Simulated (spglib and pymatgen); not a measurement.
Simulated powder pattern, Cu Kα, λ = 1.54184 Å (kinematic, ideal powder, no thermal factors, no anomalous dispersion; the 14 strongest lines at most, above 1 %, up to 2θ = 90°):

```csv
2θ (°),I/Imax (%)
13.12,22
17.08,12
25.55,13
26.42,19
27.78,100
31.00,15
31.25,24
31.74,39
32.26,68
41.46,12
45.14,31
50.68,13
54.15,13
56.87,13
```

Task: Pick the candidate that matches the pattern.
(A) Sr3Co2Cl2O5, I4/mmm (No. 139), a = b = 3.9612 Å, c = 24.1537 Å, α = β = γ = 90.00°
(B) Sr2Bi2Se3O2, C2/m (No. 12), a = 13.7637 Å, b = 4.1364 Å, c = 9.7227 Å, α = γ = 90.00°, β = 123.81°
(C) Sr2MnClO3, P4/nmm, origin choice 1 (No. 129), a = b = 3.9212 Å, c = 14.8781 Å, α = β = γ = 90.00°
(D) Sr3Se2(ClO3)2, C2 (No. 5), a = 13.3851 Å, b = 5.6385 Å, c = 6.7866 Å, α = γ = 90.00°, β = 96.24°

Result: D, Sr3Se2(ClO3)2, C2 (No. 5), a = 13.3851 Å, b = 5.6385 Å, c = 6.7866 Å, α = γ = 90.00°, β = 96.24°

Other candidates: Sr3Co2Cl2O5, DFT-relaxed, Materials Project mp-23593; Sr2Bi2Se3O2, DFT-relaxed, Materials Project mp-1986938; Sr2MnClO3, DFT-relaxed, Materials Project mp-542187.

Structure: Materials Project mp-1218418, relaxed with DFT. Worked out with spglib and pymatgen to 0.01 Å.
